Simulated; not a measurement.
# Changing one interface of Al/AlN/Al

The clean Al/AlN/Al junction against two with a changed interface. Both electrodes are Al fcc(001); the barrier is AlN rock salt(001) (non-polar). In the first transport cell, after relaxation, the nearest pair of electrode and barrier is Al–N at 2.22 Å, along the normal, at the lower face and Al–N at 2.22 Å, along the normal, at the upper one. Added layers are forced onto the same net, whatever their own spacing. All share a net of side 2.878 Å, which strains the lower electrode by +0.8 % and the barrier by +0.0 %, against typed lattice constants near PBE's. The first steps treat the bulk electrodes alone.

Method: PBE DFT, plane waves, PAW files, in the first sound run; inputs show where later runs differ.

Most raw output is cut from this account.

## Step 1: The starting structure

The structure is tetragonal, space group I4/mmm (No. 139). The conventional cell has a = 2.878 Å, b = 2.878 Å, c = 4.019 Å, α = 90.00°, β = 90.00°, γ = 90.00°. Nearest to Al lie 12 Al at 2.86 to 2.88 Å.

Coordinates:

```cif
data_structure
_symmetry_space_group_name_H-M 'I4/mmm'
_symmetry_Int_Tables_number 139
_cell_length_a 2.8780
_cell_length_b 2.8780
_cell_length_c 4.0189
_cell_angle_alpha 90.000
_cell_angle_beta 90.000
_cell_angle_gamma 90.000
_cell_volume 33.29
loop_
_atom_site_label
_atom_site_type_symbol
_atom_site_symmetry_multiplicity
_atom_site_Wyckoff_symbol
_atom_site_fract_x
_atom_site_fract_y
_atom_site_fract_z
_atom_site_occupancy
Al1 Al 2 a 0.00000 0.00000 0.00000 1
```

## Step 2: The strained electrode

The electrode is held to the junction's net and relaxed along the normal; its spacing is used for the ideal lead layers.

File input.yaml:

```yaml
crystal:
  lattice:
    - [2.878, 0.0, 0.0]
    - [0.0, 2.878, 0.0]
    - [0.0, 0.0, 4.0189253572]
  atoms:
    - { symbol: Al, position: [0.0, 0.0, 0.0] }
    - { symbol: Al, position: [0.5, 0.5, 0.5] }
kpoints:
  mp_grid: { grid: [12, 12, 8] }
scf:
  occupations: { method: fermi_dirac, width: 0.1 }
  max_iter: 150
hamiltonian:
  xc: pbe
relax:
  f_tol: 0.01
  max_steps: 40
  cell: { fix: [a, b, angles] }
```

Run with:

```console
$ dft run input.yaml --threads 4 --pin off --max-ram 10240MiB --backend cpu --events-out ev --progress --plain --runs-dir out
```

Run time: 1.8 s. Hardware: 4 threads of Arm Neoverse V1, shared host; peak memory 0.32 GiB; 6.4 s of CPU time.

The steps of the relaxation:

```csv
step,energy less that of the first step (eV),largest force component (eV/Å),pressure (GPa),volume (Å³)
1,0.0000,0.0000,-0.51,33.29
2,-0.0018,0.0000,0.43,32.89
3,-0.0018,0.0000,0.30,32.94
4*,-0.0017,0.0000,0.30,32.94
```

Relaxation steps marked * repeat the geometry before them on a plane-wave basis chosen anew for their cell, so energy and pressure can jump there.

The run keeps the 32 symmetry operations that it works with, so distortions that break them were not tested.

```
conventional cell, symmetrised  before  after  change
                         a (Å)   2.878  2.878  +0.0 %
                         b (Å)   2.878  2.878  +0.0 %
                         c (Å)   4.019  3.977  -1.0 %
              volume (Å³/atom)   16.64  16.47  -1.0 %
```

Final coordinates:

```xyz
2
Lattice="2.8780 0.0000 0.0000 0.0000 2.8780 0.0000 0.0000 0.0000 3.9768" Properties=species:S:1:pos:R:3 pbc="T T T"
Al    0.0000    0.0000    0.0000
Al    1.4390    1.4390    1.9884
```

Numbers from this step:

| Property | Result |
| --- | --- |
| free energy | -1075.0207 eV |
| Fermi energy | 7.964 eV |
| pressure | 0.2963 GPa |

The cell shrank by 1.0 % in volume.

## Step 3: Relaxing the interfaces, 16 atoms

System of this step: Al/AlN/Al. The cell holds 16 atoms: 12 Al and 4 N. Its edges and angles: a = 2.878 Å, b = 2.878 Å, c = 38.102 Å, α = 90.0°, β = 90.0°, γ = 90.0°. Vacuum lies along c.

The starting distances are typed guesses, too rough for a quantity that is exponential in distance. A short slab in vacuum serves: only the barrier and the layers next to it are taken over, and later cells can add or drop layers in the barrier's middle. The dipole correction removes the field that unlike faces would set up across the vacuum.

File input.yaml:

```yaml
crystal:
  lattice:
    - [2.878, 0.0, 0.0]
    - [0.0, 2.878, 0.0]
    - [0.0, 0.0, 38.1016641076]
  atoms:
    - { symbol: Al, position: [0.5, 0.5, 0.2099645826] }
    - { symbol: Al, position: [0.0, 0.0, 0.2627040816] }
    - { symbol: Al, position: [0.5, 0.5, 0.3154435807] }
    - { symbol: Al, position: [0.0, 0.0, 0.3681830798] }
    - { symbol: "N", position: [0.0, 0.0, 0.4198868582] }
    - { symbol: Al, position: [0.5, 0.5, 0.4198868582] }
    - { symbol: "N", position: [0.5, 0.5, 0.4732956194] }
    - { symbol: Al, position: [0.0, 0.0, 0.4732956194] }
    - { symbol: "N", position: [0.0, 0.0, 0.5267043806] }
    - { symbol: Al, position: [0.5, 0.5, 0.5267043806] }
    - { symbol: "N", position: [0.5, 0.5, 0.5801131418] }
    - { symbol: Al, position: [0.0, 0.0, 0.5801131418] }
    - { symbol: Al, position: [0.5, 0.5, 0.6318169202] }
    - { symbol: Al, position: [0.0, 0.0, 0.6845564193] }
    - { symbol: Al, position: [0.5, 0.5, 0.7372959184] }
    - { symbol: Al, position: [0.0, 0.0, 0.7900354174] }
kpoints:
  mp_grid: { grid: [8, 8, 1] }
scf:
  occupations: { method: fermi_dirac, width: 0.1 }
  max_iter: 150
hamiltonian:
  xc: pbe
efield:
  axis: 3
  dipole_correction: true
relax:
  f_tol: 0.04
  max_steps: 60
output:
  forces: true
```

It took 19 s on 4 threads; peak memory 0.66 GiB.

Relaxation path:

```
step  energy less that of the first step (eV)  largest force component (eV/Å)
   1                                   0.0000                          1.2250
   2                                  -0.1158                          0.8677
   3                                  -0.2396                          0.2136
   4                                  -0.2585                          0.0566
   5                                  -0.2616                          0.0232
```

Forces are held to the 8 operations that the run works with; a distortion that breaks them can't arise in this run.

The atoms that moved most (Å):

| atom | dx | dy | dz | length |
| --- | --- | --- | --- | --- |
| Al16 | 0.000 | 0.000 | 0.367 | 0.367 |
| Al1 | 0.000 | 0.000 | -0.367 | 0.367 |
| Al3 | 0.000 | 0.000 | -0.335 | 0.335 |
| Al14 | 0.000 | 0.000 | 0.335 | 0.335 |
| Al2 | 0.000 | 0.000 | -0.319 | 0.319 |
| Al15 | 0.000 | 0.000 | 0.319 | 0.319 |
| Al4 | 0.000 | 0.000 | -0.253 | 0.253 |
| Al13 | 0.000 | 0.000 | 0.253 | 0.253 |

Final coordinates:

```cif
data_structure
_symmetry_space_group_name_H-M 'P 1'
_symmetry_Int_Tables_number 1
_cell_length_a 2.8780
_cell_length_b 2.8780
_cell_length_c 38.1017
_cell_angle_alpha 90.000
_cell_angle_beta 90.000
_cell_angle_gamma 90.000
_cell_volume 315.59
loop_
_atom_site_label
_atom_site_type_symbol
_atom_site_fract_x
_atom_site_fract_y
_atom_site_fract_z
_atom_site_occupancy
Al1 Al 0.50000 0.50000 0.20032 1
Al2 Al 0.00000 0.00000 0.25433 1
Al3 Al 0.50000 0.50000 0.30664 1
Al4 Al 0.00000 0.00000 0.36154 1
N5 N 0.00000 0.00000 0.41976 1
Al6 Al 0.50000 0.50000 0.41922 1
N7 N 0.50000 0.50000 0.47316 1
Al8 Al 0.00000 0.00000 0.47338 1
N9 N 0.00000 0.00000 0.52684 1
Al10 Al 0.50000 0.50000 0.52662 1
N11 N 0.50000 0.50000 0.58024 1
Al12 Al 0.00000 0.00000 0.58078 1
Al13 Al 0.50000 0.50000 0.63846 1
Al14 Al 0.00000 0.00000 0.69336 1
Al15 Al 0.50000 0.50000 0.74567 1
Al16 Al 0.00000 0.00000 0.79968 1
```

This step gave:

```
free energy  : -7992.7832 eV
Fermi energy : 4.508 eV
```

The largest force component on a free atom ends at 0.023 eV/Å. At one or more of this run's solves the program warned of density in the dipole ramp over its bound, where dipole, forces and levels can be off.

## Step 4: The open system: T(E), inserted clean, atomic planes in the barrier 4

This step: PBE DFT, plane waves, PAW files; ballistic transmission by layer matching between semi-infinite leads.

System of this step: Al/AlN/Al. The cell holds 24 atoms: 20 Al and 4 N. Cell: a = 2.878 Å, b = 2.878 Å, c = 52.596 Å, α = 90.0°, β = 90.0°, γ = 90.0°. Regions: left electrode, 8 atoms (8 Al); barrier, 8 atoms (4 N and 4 Al); right electrode, 8 atoms (8 Al). Vacuum lies along c.

The relaxed core is set between ideal electrode layers (this cell holds 4 atomic planes between the electrodes; where that differs from the relaxed slab, whole periods were copied in or cut out without a new relaxation), which the solver continues as semi-infinite leads. A wide energy window on a coarse mesh (12×12) shows where the Fermi level lies against the barrier's bands; the projected density of states shows how far the metals' states reach in.

File input.yaml:

```yaml
crystal:
  lattice:
    - [2.878, 0.0, 0.0]
    - [0.0, 2.878, 0.0]
    - [0.0, 0.0, 52.5955218226]
  atoms:
    - { symbol: Al, position: [0.5, 0.5, 0.1330911788] }
    - { symbol: Al, position: [0.0, 0.0, 0.1708968522] }
    - { symbol: Al, position: [0.5, 0.5, 0.2087025255] }
    - { symbol: Al, position: [0.0, 0.0, 0.2465081989] }
    - { symbol: Al, position: [0.5, 0.5, 0.2843138723] }
    - { symbol: Al, position: [0.0, 0.0, 0.3221195456] }
    - { symbol: Al, position: [0.5, 0.5, 0.359925219] }
    - { symbol: Al, position: [0.0, 0.0, 0.3996945781] }
    - { symbol: "N", position: [0.0, 0.0, 0.4418691472] }
    - { symbol: Al, position: [0.5, 0.5, 0.4414834752] }
    - { symbol: "N", position: [0.5, 0.5, 0.4805566609] }
    - { symbol: Al, position: [0.0, 0.0, 0.4807170897] }
    - { symbol: "N", position: [0.0, 0.0, 0.5194433724] }
    - { symbol: Al, position: [0.5, 0.5, 0.5192829307] }
    - { symbol: "N", position: [0.5, 0.5, 0.5581308528] }
    - { symbol: Al, position: [0.0, 0.0, 0.5585165429] }
    - { symbol: Al, position: [0.5, 0.5, 0.6003054214] }
    - { symbol: Al, position: [0.0, 0.0, 0.640074781] }
    - { symbol: Al, position: [0.5, 0.5, 0.6778804544] }
    - { symbol: Al, position: [0.0, 0.0, 0.7156861277] }
    - { symbol: Al, position: [0.5, 0.5, 0.7534918011] }
    - { symbol: Al, position: [0.0, 0.0, 0.7912974745] }
    - { symbol: Al, position: [0.5, 0.5, 0.8291031478] }
    - { symbol: Al, position: [0.0, 0.0, 0.8669088212] }
kpoints:
  mp_grid: { grid: [10, 10, 1] }
scf:
  occupations: { method: fermi_dirac, width: 0.1 }
  max_iter: 150
hamiltonian:
  xc: pbe
output:
  transmission:
    kmesh: [12, 12]
    e_range: [-2.5, 2.5]
    de: 0.1
    leads: [[3, 4], [20, 21]]
  dos: { projected: true, e_range: [-6, 5], de: 0.05 }
  write_potential: true
  write_density: true
  volumetric_format: npy
```

Wall time 59 s (4 threads); peak memory 1.4 GiB.

Numbers from this step:

| Property | Result |
| --- | --- |
| free energy | -12292.8114 eV |
| Fermi energy | 5.872 eV |
| level to which the leads are filled | 0 eV from the Fermi level |
| transmission at the Fermi level (a spin, zone mean) | 0.004075 |
| channels of the lower lead | 1.674 |
| channels of the upper lead | 1.674 |
| potential step in the lower lead | 54.4 meV |
| potential step in the upper lead | 38.8 meV |

One spin. Table of transmission, zone mean by energy, zero at the Fermi level:

```csv
energy (eV),"transmission, zone mean"
-2.50,0.00922
-2.40,0.00763
-2.20,0.00564
-2.10,0.00495
-2.00,0.00441
-1.80,0.00355
-1.70,0.00315
-1.60,0.00288
-1.40,0.00272
-1.30,0.00268
-1.10,0.00315
-1.00,0.00515
-0.90,0.0311
-0.80,0.0568
-0.70,0.00967
-0.60,0.00471
-0.50,0.00560
-0.30,0.00523
-0.20,0.00591
-0.10,0.00548
0.00,0.00408
0.10,0.00360
0.20,0.00415
0.30,0.00775
0.40,0.0134
0.50,0.0134
0.60,0.00779
0.70,0.00574
0.90,0.00671
1.00,0.00716
1.10,0.00735
1.30,0.00709
1.40,0.00775
1.60,0.00977
1.70,0.0110
1.80,0.0121
2.00,0.0109
2.10,0.0157
2.20,0.0215
2.40,0.0274
2.50,0.0611
```

One spin. Table of open channels, zone mean, lower lead = upper lead by energy, zero at the Fermi level:

energy (eV), open channels, zone mean, lower lead = upper lead and a bar from the least value:
```
    -2.50       1.49 ###
    -2.40       1.46 ##
    -2.20       1.43 #
    -2.10       1.40 
    -2.00       1.51 ####
    -1.80       1.51 ####
    -1.70       1.44 ##
    -1.60       1.42 #
    -1.40       1.47 ###
    -1.30       1.53 #####
    -1.10       1.51 ####
    -1.00       1.59 ########
    -0.90       1.56 ######
    -0.70       1.59 ########
    -0.60       1.56 ######
    -0.50       1.56 ######
    -0.30       1.65 ##########
    -0.20       1.70 ############
    -0.10       1.62 #########
     0.00       1.67 ###########
     0.10       1.55 ######
     0.20       1.60 ########
     0.30       1.60 ########
     0.50       1.72 #############
     0.60       1.72 #############
     0.70       1.77 ###############
     0.90       1.94 ######################
     1.00       1.97 #######################
     1.10       1.87 ###################
     1.30       1.84 ##################
     1.40       1.92 #####################
     1.60       1.92 #####################
     1.70       1.87 ###################
     1.80       1.90 ####################
     2.00       1.95 ######################
     2.10       1.95 ######################
     2.20       2.03 ##########################
     2.40       2.15 ##############################
     2.50       2.15 ##############################
```

Transmission over k1 and k2. At 0.0000 eV from the Fermi level.

log10 of the mean of each cell; the least values stand at a floor. Values, 12 rows by 12 columns:
```
-2.5 -1.5 -3.4 -2.6 -4.6 -2.3 -1.9 -2.3 -4.6 -2.6 -3.4 -1.5
-3.9 -3.4 -2.6 -2.6 -3.0 -1.9 -1.8 -1.9 -3.0 -2.6 -2.6 -3.4
-2.6 -2.6 -2.6 -3.8 -4.7 -3.8 -2.8 -3.8 -4.7 -3.8 -2.6 -2.6
-4.5 -4.6 -3.0 -4.7 -3.7 -3.2 -3.1 -3.2 -3.7 -4.7 -3.0 -4.6
-2.4 -2.3 -1.9 -3.8 -3.2 -3.0 -2.2 -3.0 -3.2 -3.8 -1.9 -2.3
-2.0 -1.9 -1.8 -2.8 -3.1 -2.2 -1.6 -2.2 -3.1 -2.8 -1.8 -1.9
-2.4 -2.3 -1.9 -3.8 -3.2 -3.0 -2.2 -3.0 -3.2 -3.8 -1.9 -2.3
-4.5 -4.6 -3.0 -4.7 -3.7 -3.2 -3.1 -3.2 -3.7 -4.7 -3.0 -4.6
-2.6 -2.6 -2.6 -3.8 -4.7 -3.8 -2.8 -3.8 -4.7 -3.8 -2.6 -2.6
-3.9 -3.4 -2.6 -2.6 -3.0 -1.9 -1.8 -1.9 -3.0 -2.6 -2.6 -3.4
-2.5 -1.5 -3.4 -2.6 -4.6 -2.3 -1.9 -2.3 -4.6 -2.6 -3.4 -1.5
-1.8 -2.5 -3.9 -2.6 -4.5 -2.4 -2.0 -2.4 -4.5 -2.6 -3.9 -2.5
```
Columns: k1 (b1) from -0.5 to 0.417; rows upwards: k2 (b2) from -0.5 to 0.417.

Open channels of the lower lead over k1 and k2. At 0.0000 eV from the Fermi level.

Ten even steps from '_' (1.00) to '@' (4.00):
```
@@**__--------------__**
--__**--__________--**__
------____------____----
----__________________--
----__--__________--__--
----__--__________--__--
----__--__________--__--
----__________________--
------____------____----
--__**--__________--**__
@@**__--------------__**
@@@@------------------@@
```
Columns: k1 (b1) from -0.5 to 0.417; rows upwards: k2 (b2) from -0.5 to 0.417.

Projected DOS an atom over height of the atomic layer and energy from the Fermi level. Layers: Al Al Al Al Al Al Al Al AlN AlN AlN AlN Al Al Al Al Al Al Al Al; projections on atoms miss part of the total, and the computed bands can run out at the top of the range; a column is the mean of 2 neighbouring layers, the last of those left over.

Values in states/eV, 22 rows by 10 columns, each cell a mean:
```
0.322 0.265 0.286 0.290 0.219 0.219 0.290 0.286 0.265 0.322
0.360 0.324 0.327 0.321 0.149 0.149 0.321 0.327 0.324 0.360
0.453 0.399 0.375 0.375 0.123 0.123 0.375 0.375 0.399 0.453
0.390 0.323 0.350 0.354 0.099 0.099 0.354 0.350 0.323 0.390
0.475 0.388 0.393 0.427 0.097 0.097 0.427 0.393 0.388 0.475
0.452 0.390 0.371 0.402 0.079 0.079 0.402 0.371 0.390 0.452
0.501 0.416 0.435 0.436 0.057 0.057 0.436 0.435 0.416 0.501
0.422 0.359 0.371 0.381 0.066 0.066 0.381 0.371 0.359 0.422
0.464 0.376 0.356 0.395 0.085 0.085 0.395 0.356 0.376 0.464
0.459 0.439 0.435 0.408 0.066 0.066 0.408 0.435 0.439 0.459
0.401 0.370 0.352 0.343 0.064 0.064 0.343 0.352 0.370 0.401
0.432 0.370 0.366 0.418 0.070 0.070 0.418 0.366 0.370 0.432
0.376 0.311 0.336 0.380 0.069 0.069 0.380 0.336 0.311 0.376
0.428 0.377 0.368 0.347 0.041 0.041 0.347 0.368 0.377 0.428
0.472 0.396 0.374 0.347 0.104 0.104 0.347 0.374 0.396 0.472
0.361 0.341 0.344 0.321 0.301 0.301 0.321 0.344 0.341 0.361
0.357 0.349 0.356 0.338 0.488 0.488 0.338 0.356 0.349 0.357
0.310 0.312 0.325 0.308 0.587 0.587 0.308 0.325 0.312 0.310
0.326 0.333 0.339 0.314 0.513 0.513 0.314 0.339 0.333 0.326
0.284 0.329 0.322 0.296 0.557 0.557 0.296 0.322 0.329 0.284
0.269 0.285 0.264 0.260 0.384 0.384 0.260 0.264 0.285 0.269
0.259 0.243 0.261 0.245 0.332 0.332 0.245 0.261 0.243 0.259
```
Columns: height of the atomic layer (Å) from 7.99 to 44.6; rows upwards: energy from the Fermi level (eV) from -6 to 5.

At the Fermi level the transmission is 0.0041, as a zone mean for one spin on this coarse mesh. At the Fermi level the layers of this cell's barrier hold from 0.013 to 0.12 states an eV and atom. In the worse lead the potential repeats within 54 meV, which the program flags as too much for a lead, so G carries that doubt.

## Step 5: Conductance, inserted clean, atomic planes in the barrier 4

The conductance needs T(E) within ten thermal energies of the Fermi level, on steps under 1.5 kT, and a finer mesh (26×26), since the current can rest on few wavevectors.

input.yaml: that of step 4 with these lines changed.

```diff
@@ -39,9 +39,5 @@
   transmission:
-    kmesh: [12, 12]
-    e_range: [-2.5, 2.5]
-    de: 0.1
+    kmesh: [26, 26]
+    e_range: [-0.26, 0.27]
+    de: 0.0375
     leads: [[3, 4], [20, 21]]
-  dos: { projected: true, e_range: [-6, 5], de: 0.05 }
-  write_potential: true
-  write_density: true
-  volumetric_format: npy
```

Wall time 100 s (4 threads); peak memory 1.3 GiB.

This step gave:

```
transmission at the Fermi level (a spin, zone mean) : 0.006306
channels of the lower lead                          : 1.570
channels of the upper lead                          : 1.570
ballistic conductance of the lower lead             : 1.48e15 S/m²
ballistic conductance of the upper lead             : 1.48e15 S/m²
junction conductance                                : 5.89e12 S/m²
error estimates by source, in the log's order       : 0.2, 0.1, 27.2, 42.1, 3.7 %
resistance-area product beyond the leads            : 0.1691 Ω um²
```

One spin. Transmission, zone mean against energy, zero at the Fermi level:

```csv
energy (eV),"transmission, zone mean"
-0.260,0.00551
-0.223,0.00415
-0.185,0.00604
-0.147,0.00437
-0.110,0.00488
-0.072,0.00532
-0.035,0.00572
0.003,0.00631
0.040,0.00698
0.077,0.00759
0.115,0.00750
0.152,0.00678
0.190,0.00604
0.228,0.00570
0.265,0.00506
```

One spin. Table of open channels, zone mean, lower lead = upper lead by energy, zero at the Fermi level:

```csv
energy (eV),"open channels, zone mean, lower lead = upper lead"
-0.260,1.54
-0.223,1.52
-0.185,1.55
-0.147,1.59
-0.110,1.62
-0.072,1.60
-0.035,1.57
0.003,1.57
0.040,1.61
0.077,1.64
0.115,1.66
0.152,1.69
0.190,1.70
0.228,1.75
0.265,1.73
```

Transmission over k1 and k2. At 0.0025 eV from the Fermi level; zeros and values more than six decades under the largest are shown at that floor.

log10 of the mean of each cell. Values, 12 rows by 16 columns:
```
-1.7 -1.5 -2.2 -2.9 -2.7 -3.4 -2.5 -1.9 -1.7 -2.0 -3.0 -3.0 -2.7 -2.9 -1.8 -1.4
-2.1 -2.2 -2.3 -2.7 -2.6 -2.9 -2.2 -1.4 -1.2 -1.6 -2.9 -2.8 -2.6 -2.6 -2.2 -2.3
-2.8 -2.7 -2.7 -2.9 -3.1 -3.3 -3.3 -3.0 -2.9 -3.1 -3.5 -3.1 -3.1 -2.7 -2.7 -2.8
-3.1 -3.1 -2.9 -2.9 -4.6 -3.9 -3.2 -2.9 -2.8 -3.0 -3.5 -4.2 -3.8 -2.7 -3.0 -3.1
-2.6 -2.3 -2.0 -2.8 -3.6 -3.1 -3.5 -2.7 -2.5 -3.0 -3.5 -3.1 -3.6 -2.4 -2.0 -2.5
-2.0 -1.6 -1.2 -2.4 -2.9 -2.8 -2.7 -1.9 -1.7 -2.1 -3.3 -2.7 -3.1 -1.9 -1.2 -2.0
-2.2 -1.8 -1.4 -2.5 -3.1 -2.9 -3.0 -2.2 -1.9 -2.4 -3.5 -2.8 -3.3 -2.0 -1.4 -2.1
-3.2 -3.0 -2.9 -3.1 -4.2 -3.4 -3.4 -3.2 -3.1 -3.3 -3.4 -3.6 -3.9 -2.9 -2.9 -3.1
-2.8 -2.7 -2.7 -2.8 -4.2 -4.4 -3.4 -2.9 -2.8 -3.1 -3.8 -4.6 -3.6 -2.6 -2.7 -2.8
-2.9 -2.9 -2.6 -2.8 -2.7 -2.9 -2.7 -2.1 -2.0 -2.2 -3.1 -2.8 -2.8 -2.7 -2.7 -2.9
-1.8 -1.7 -2.1 -2.8 -2.6 -3.2 -2.2 -1.4 -1.2 -1.6 -2.9 -2.9 -2.6 -2.8 -1.9 -1.7
-1.8 -1.6 -2.1 -2.9 -2.7 -3.5 -2.7 -2.1 -2.0 -2.2 -3.1 -3.0 -2.7 -2.9 -1.8 -1.6
```
Columns: k1 (b1) from -0.5 to 0.462; rows upwards: k2 (b2) from -0.5 to 0.462.

G = 5.9e12 S/m² (1/G = 0.170 Ω µm²). The largest error estimate is 42 %, from the leads' potential steps. In the worse lead the potential repeats within 54 meV, which the program flags as too much for a lead, so G carries that doubt. By hand, Landauer's formula with T at one energy: G = (e²/h) ΣT / A = 3.874e-5 S × 0.0126 / 8.283 Å² = 5.9e12 S/m², with T summed over both spins. The printed value averages T over the Fermi window and is 1.00 times this.

(Continued in part 2 of 3.)

[Logs are printed without paths, hosts, clocks, repeated set-up lines and the standing remarks that a program may print on its own settings, such as how far it seeks lower states.]

[Hosts, paths, dates, database ids (printed as entryN), source tags and the programs' standing remarks are cut or masked in the printed files.]
